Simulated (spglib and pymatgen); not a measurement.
Simulated powder pattern, Fe Kα, λ = 1.93735 Å (kinematic, ideal powder, no thermal factors, no anomalous dispersion; the 14 strongest lines at most, above 1 %, up to 2θ = 90°):

| 2θ (°) | I/Imax (%) |
|---|---|
| 35.72 | 28 |
| 40.41 | 14 |
| 45.66 | 11 |
| 46.67 | 41 |
| 49.57 | 100 |
| 51.41 | 45 |
| 68.88 | 11 |
| 69.71 | 13 |
| 71.17 | 6.7 |
| 75.67 | 5.1 |
| 78.64 | 16 |
| 80.83 | 18 |
| 80.88 | 6.9 |
| 87.38 | 3.8 |

Problem. Pick the candidate that matches the pattern.
(A) Hf2Ni2Sn, P4/mbm (No. 127), a = b = 7.0621 Å, c = 3.3898 Å, α = β = γ = 90.00°
(B) BaNiSn3, I4mm (No. 107), a = b = 4.8380 Å, c = 11.0111 Å, α = β = γ = 90.00°
(C) Nd2Ni2Sn, Immm (No. 71), a = 4.3513 Å, b = 5.7098 Å, c = 8.5682 Å, α = β = γ = 90.00°
(D) Tb2Ni2Sn, Immm (No. 71), a = 4.2541 Å, b = 5.6255 Å, c = 8.3016 Å, α = β = γ = 90.00°

Solution. A, Hf2Ni2Sn, P4/mbm (No. 127), a = b = 7.0621 Å, c = 3.3898 Å, α = β = γ = 90.00°

Other candidates: BaNiSn3, DFT-relaxed, Materials Project mp-11879; Nd2Ni2Sn, DFT-relaxed, Materials Project mp-1207129; Tb2Ni2Sn, DFT-relaxed, Materials Project mp-1068217.

Structure: Materials Project mp-646507, relaxed with DFT. Analysis: spglib and pymatgen, 0.01 Å.
